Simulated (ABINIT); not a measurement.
**Quasiparticle gap of SiO2 (Ama2) in ABINIT**

Wanted: ground state, empty states, screening and self-energy for SiO2 (Ama2).

Calculated with ABINIT 10.8.3; LDA and many-body steps on it, plane waves.

### 1. The starting structure

It takes space group Ama2 (No. 40, orthorhombic). Conventional cell: a = 8.277 Å, b = 8.809 Å, c = 4.962 Å, α = 90.00°, β = 90.00°, γ = 90.00°. Nearest to Si lie 4 O at 1.61 Å. O has 2 Si at 1.61 Å nearest. Nearest to O lie 2 Si at 1.61 Å. O has 2 Si at 1.61 Å nearest. Farther neighbours and most contacts between anions are not listed.

The cell and positions are those that the Materials Project relaxed with its own functionals (PBE, PBE+U or r2SCAN), kept fixed.

### 2. Ground state

This step: ABINIT 10.8.3; DFT, LDA, plane waves, norm-conserving pseudopotentials.

The ground-state density comes first.

Contents of run.abi:

```
acell 3*1.0 Angstrom
rprim 
  8.277060030000 0.000000000000 0.000000000000
  0.000000000000 4.404337970000 2.481015402100
  0.000000000000 -4.404337970000 2.481015402100
ntypat 2
znucl 14 8
natom 12
typat 1 1 1 1 2 2 2 2 2 2 2 2
xred 
  0.937329060000 0.668673480000 0.340236570000
  0.437329060000 0.340236570000 0.668673480000
  0.562670940000 0.668673480000 0.340236570000
  0.062670940000 0.340236570000 0.668673480000
  0.000000000000 0.603416780000 0.603416780000
  0.543319730000 0.031927880000 0.465325530000
  0.250000000000 0.261231990000 0.573612520000
  0.456680270000 0.465325530000 0.031927880000
  0.750000000000 0.573612520000 0.261231990000
  0.043319730000 0.465325530000 0.031927880000
  0.500000000000 0.603416780000 0.603416780000
  0.956680270000 0.031927880000 0.465325530000
pp_dirpath "pseudos"
pseudos "Si.upf, O.upf"
ecut 36
ngkpt 2 4 4
nshiftk 1
shiftk 0 0 0
kptopt 1
chksymbreak 0
nband 42
occopt 1
tolvrs 1e-08
nstep 60
prtwf 0
optforces 0
optstress 0
indata_prefix "in"
outdata_prefix "out"
tmpdata_prefix "tmp"
```

On the command line:

```
$ OMP_NUM_THREADS=1 mpirun -n 8 abinit run.abi > log
```

Numbers of over 12 decimals in the logs are rounded to 6 here.

Output:

```text
.Version 10.8.3 of ABINIT. v10.8.2 released Aug 2026.

 Symmetries : space group Am a 2 (# 40); Bravais oC (1-face-center ortho.)
================================================================================
 Values of the parameters that define the memory need of the present run
     intxc =       0    ionmov =       0      iscf =       7    lmnmax =       6
     lnmax =       6     mgfft =      90  mpssoang =       3    mqgrid =    4225
     natom =      12  nloc_mem =       1    nspden =       1   nspinor =       1
    nsppol =       1      nsym =       4    n1xccc =    2501    ntypat =       2
    occopt =       1   xclevel =       1
-    mband =          42        mffmem =           1         mkmem =           2
       mpw =       12630          nfft =      262440          nkpt =          14
================================================================================
  Rough estimation (10% accuracy) of disk space for files :
================================================================================

--------------------------------------------------------------------------------
------------- Echo of variables that govern the present computation ------------
--------------------------------------------------------------------------------
 -outvars: echo values of preprocessed input variables --------
            acell      1.8897261259E+00  1.8897261259E+00  1.8897261259E+00 Bohr

      chksymbreak           0
             ecut      3.60000000E+01 Hartree
-          fftalg         312

              ixc       -1012
              kpt      0.00000000E+00  0.00000000E+00  0.00000000E+00
                       5.00000000E-01  0.00000000E+00  0.00000000E+00
                       0.00000000E+00  2.50000000E-01  0.00000000E+00
                       5.00000000E-01  2.50000000E-01  0.00000000E+00
                       0.00000000E+00  5.00000000E-01  0.00000000E+00
                       5.00000000E-01  5.00000000E-01  0.00000000E+00
                       0.00000000E+00  2.50000000E-01  2.50000000E-01
                       5.00000000E-01  2.50000000E-01  2.50000000E-01
                       0.00000000E+00  5.00000000E-01  2.50000000E-01
                       5.00000000E-01  5.00000000E-01  2.50000000E-01
                       0.00000000E+00 -2.50000000E-01  2.50000000E-01
[...]
kptrlatt        2    0    0      0    4    0      0    0    4
          kptrlen      3.12827532E+01
P           mkmem           2
            natom          12
            nband          42
            ngfft          90      54      54
             nkpt          14
            nstep          60
             nsym           4
           ntypat           2
              occ      2.000000  2.000000  2.000000  2.000000  2.000000  2.000000
                       2.000000  2.000000  2.000000  2.000000  2.000000  2.000000
                       2.000000  2.000000  2.000000  2.000000  2.000000  2.000000
                       2.000000  2.000000  2.000000  2.000000  2.000000  2.000000
                       2.000000  2.000000  2.000000  2.000000  2.000000  2.000000
                       2.000000  2.000000  0.000000  0.000000  0.000000  0.000000
                       0.000000  0.000000  0.000000  0.000000  0.000000  0.000000
        optforces           0
        optstress           0
            prtwf           0
            rprim      8.2770600300E+00  0.0000000000E+00  0.0000000000E+00
[...]
spgroup          40

           tolvrs      1.00000000E-08

             xred      9.3732906000E-01  6.6867348000E-01  3.4023657000E-01
[...]
znucl       14.00000    8.00000

================================================================================

 chkinp: Checking input parameters for consistency.

================================================================================
== DATASET  1 ==================================================================
-   mpi_nproc: 8, omp_nthreads: 1 (-1 if OMP is not activated)

--- !DatasetInfo
iteration_state: {dtset: 1, }
dimensions: {natom: 12, nkpt: 14, mband: 42, nsppol: 1, nspinor: 1, nspden: 1, mpw: 12630, }
cutoff_energies: {ecut:  36.0, pawecutdg:  -1.0, }
electrons: {nelect:   6.40000000E+01, charge:   0.00000000E+00, occopt:   1.00000000E+00, tsmear:   1.00000000E-02, }

 Real(R)+Recip(G) space primitive vectors, cartesian coordinates (Bohr,Bohr^-1):
 R(1)= 15.6413766  0.0000000  0.0000000  G(1)=  0.0639330  0.0000000  0.0000000
 R(2)=  0.0000000  8.3229925  4.6884396  G(2)=  0.0000000  0.0600745  0.1066453
 R(3)=  0.0000000 -8.3229925  4.6884396  G(3)=  0.0000000 -0.0600745  0.1066453
 Unit cell volume ucvol=  1.2207108E+03 bohr^3
 Angles (23,13,12)=  1.21213854E+02  9.00000000E+01  9.00000000E+01 degrees

 getcut: wavevector=  0.0000  0.0000  0.0000  ngfft=  90  54  54
         ecut(hartree)=     36.000   => boxcut(ratio)=   2.09292

--- Pseudopotential description ------------------------------------------------
- Si Generated using ONCVPSP code by D. R. Hamann
- 14.00000   4.00000  180309                  znucl, zion, pspdat
12 -1012 2 -1 1510                            pspcod,pspxc,lmax,lloc,mmax
     nproj     2     2     2
  pspatm : epsatm=    6.67003958
         --- l  ekb(1:nproj) -->
[...]
2   -1.033686
 pspatm: atomic psp has been read  and splines computed

   4.92063010E+03                                ecore*ucvol(ha*bohr**3)
--------------------------------------------------------------------------------

_setup2: Arith. and geom. avg. npw (full set) are   12598.594   12598.580

================================================================================

--- !BeginCycle
iteration_state: {dtset: 1, }
solver: {iscf: 7, nstep: 60, nline: 4, wfoptalg: 0, }
tolerances: {tolvrs: 1.00E-08, }

     iter   Etot(hartree)      deltaE(h)  residm     vres2
 ETOT  1  -148.80596213988    -1.488E+02 1.184E-01 2.265E+03
 ETOT  2  -149.01554682090    -2.096E-01 1.647E-02 1.763E+03
 ETOT  3  -149.73564436992    -7.201E-01 8.535E-03 2.781E+01
 ETOT  4  -149.74104151148    -5.397E-03 8.116E-03 1.132E+00
 ETOT  5  -149.74110685853    -6.535E-05 2.921E-03 2.264E-01
 ETOT  6  -149.74112569010    -1.883E-05 2.233E-03 1.044E-01
 ETOT  7  -149.74114197207    -1.628E-05 6.471E-04 3.362E-03
 ETOT  8  -149.74114214898    -1.769E-07 8.470E-04 3.098E-04
 ETOT  9  -149.74114215643    -7.453E-09 1.860E-04 3.766E-05
 ETOT 10  -149.74114215756    -1.135E-09 4.146E-04 2.031E-05
 ETOT 11  -149.74114216083    -3.263E-09 1.792E-04 1.342E-06
 ETOT 12  -149.74114216103    -2.041E-10 4.178E-04 2.454E-07
 ETOT 13  -149.74114216110    -6.656E-11 1.405E-04 1.838E-08
 ETOT 14  -149.74114216110     1.535E-12 3.016E-04 1.428E-09

 At SCF step   14       vres2   =  1.43E-09 < tolvrs=  1.00E-08 =>converged.

--- !ResultsGS
iteration_state: {dtset: 1, }
comment   : Summary of ground state results
lattice_vectors:
- [ 15.6413766,   0.0000000,   0.0000000, ]
- [  0.0000000,   8.3229925,   4.6884396, ]
- [  0.0000000,  -8.3229925,   4.6884396, ]
lattice_lengths: [  15.64138,    9.55268,    9.55268, ]
lattice_angles: [121.214,  90.000,  90.000, ] # degrees, (23, 13, 12)
lattice_volume:   1.2207108E+03
convergence: {deltae:  1.535E-12, res2:  1.428E-09, residm:  3.016E-04, diffor:  0.000E+00, }
etotal    :  -1.49741142E+02
entropy   :   0.00000000E+00
fermie    :  -4.52957430E-02
cartesian_stress_tensor: null
pressure_GPa: null
xred      :
- [  9.3733E-01,   6.6867E-01,   3.4024E-01, Si]
- [  4.3733E-01,   3.4024E-01,   6.6867E-01, Si]
- [  5.6267E-01,   6.6867E-01,   3.4024E-01, Si]
- [  6.2671E-02,   3.4024E-01,   6.6867E-01, Si]
- [  0.0000E+00,   6.0342E-01,   6.0342E-01,  O]
- [  5.4332E-01,   3.1928E-02,   4.6533E-01,  O]
- [  2.5000E-01,   2.6123E-01,   5.7361E-01,  O]
- [  4.5668E-01,   4.6533E-01,   3.1928E-02,  O]
- [  7.5000E-01,   5.7361E-01,   2.6123E-01,  O]
- [  4.3320E-02,   4.6533E-01,   3.1928E-02,  O]
- [  5.0000E-01,   6.0342E-01,   6.0342E-01,  O]
- [  9.5668E-01,   3.1928E-02,   4.6533E-01,  O]
cartesian_forces: null
force_length_stats: {min: null, max: null, mean: null, }

 Integrated electronic density in atomic spheres:
 ------------------------------------------------
 Atom  Sphere_radius  Integrated_density
[...]
================================================================================

 ----iterations are completed or convergence reached----

 Mean square residual over all n,k,spin=   10.169E-07; max=  30.161E-05
 reduced coordinates (array xred) for   12 atoms
[...]
0.456680270000      0.465325530000      0.031927880000
       0.750000000000      0.573612520000      0.261231990000
       0.043319730000      0.465325530000      0.031927880000
       0.500000000000      0.603416780000      0.603416780000
       0.956680270000      0.031927880000      0.465325530000
 rms dE/dt=  0.0000E+00; max dE/dt=  0.0000E+00; dE/dt below (all hartree)
    1       0.000000000000      0.000000000000      0.000000000000
    2       0.000000000000      0.000000000000      0.000000000000
    3       0.000000000000      0.000000000000      0.000000000000
    4       0.000000000000      0.000000000000      0.000000000000
    5       0.000000000000      0.000000000000      0.000000000000
    6       0.000000000000      0.000000000000      0.000000000000
    7       0.000000000000      0.000000000000      0.000000000000
    8       0.000000000000      0.000000000000      0.000000000000
    9       0.000000000000      0.000000000000      0.000000000000
   10       0.000000000000      0.000000000000      0.000000000000
[...]
cartesian coordinates (angstrom) at end:
[...]
8      3.779970     1.908830     1.233693
    9      6.207795     1.375829     2.071262
   10      0.358560     1.908830     1.233693
   11      4.138530     0.000000     2.994173
   12      7.918500    -1.908830     1.233693
 length scales=  1.889726125908  1.889726125908  1.889726125908 bohr
              =  1.000000000000  1.000000000000  1.000000000000 angstroms
 prteigrs : about to open file out_EIG
 Fermi (or HOMO) energy (hartree) =  -0.04530   Average Vxc (hartree)=  -0.31712
 Eigenvalues (hartree) for nkpt=  14  k points:
 kpt#   1, nband= 42, wtk=  0.03125, kpt=  0.0000  0.0000  0.0000 (reduced coord)
  -0.74373   -0.72725   -0.68970   -0.66504   -0.66498   -0.66355   -0.66314   -0.66313
  -0.39149   -0.35284   -0.27356   -0.25659   -0.25246   -0.24905   -0.24264   -0.23765
  -0.15533   -0.14724   -0.13282   -0.12763   -0.11890   -0.11038   -0.10991   -0.10834
  -0.10824   -0.10552   -0.07567   -0.07215   -0.07092   -0.05695   -0.04925   -0.04530
   0.16153    0.24802    0.26581    0.27939    0.28621    0.32126    0.32499    0.33238
   0.33981    0.34592
 prteigrs : prtvol=0 or 1, do not print more k-points.

--- !EnergyTerms
iteration_state     : {dtset: 1, }
comment             : Components of total free energy in Hartree
kinetic             :  9.78863026990574E+01
hartree             :  6.40157922333033E+01
xc                  : -3.99065948102454E+01
Ewald energy        : -7.57663602586314E+01
psp_core            :  4.03095470588651E+00
local_psp           : -1.79561750464005E+02
non_local_psp       : -2.04394862664619E+01
total_energy        : -1.49741142161097E+02
total_energy_eV     : -4.07466405625995E+03
band_energy         : -1.87334147364398E+01

== END DATASET(S) ==============================================================
================================================================================

 -outvars: echo values of variables after computation  --------
           etotal     -1.4974114216E+02
            nband          42
             nkpt          14
          spgroup          40
 [... the other variables as echoed above ...]

 Calculation completed.
```

Run time: 78 s. Hardware: 8 MPI ranks of Arm Neoverse V2, shared host; peak memory 1 GiB; 10 min of CPU time.

Numbers from this step:

```
total energy               : -4074.6641 eV
gap                        : 5.628 eV
k of the valence top       : 0, 0, 0
k of the conduction bottom : 0, 0, 0
least direct gap           : 5.628 eV
```

The gap is direct, at Γ.

[end of part 1 of 3]

[Paths, hosts, dates, memory and timing lines, banners, echoed tables and standing remarks are left out of the program output.]

[Logs are printed without paths, hosts, clocks, repeated set-up lines and the standing remarks that a program may print on its own settings, such as how far it seeks lower states.]

[Runs of the session that timed out or met a known fault of the program may be left out.]

[Hosts, paths, dates, database ids (printed as entryN), source tags and the programs' standing remarks are cut or masked in the printed files.]

[G0W0 gaps are taken among the corrected bands and points alone; a level outside them can change the order at an edge.]

[Where the unnamed code stands beside ABINIT at settings called matched, ABINIT's density can come from a denser mesh and the files from another edition; pairs whose starting gaps differed by over 0.03 eV were left out, so agreement reads better than it is.]
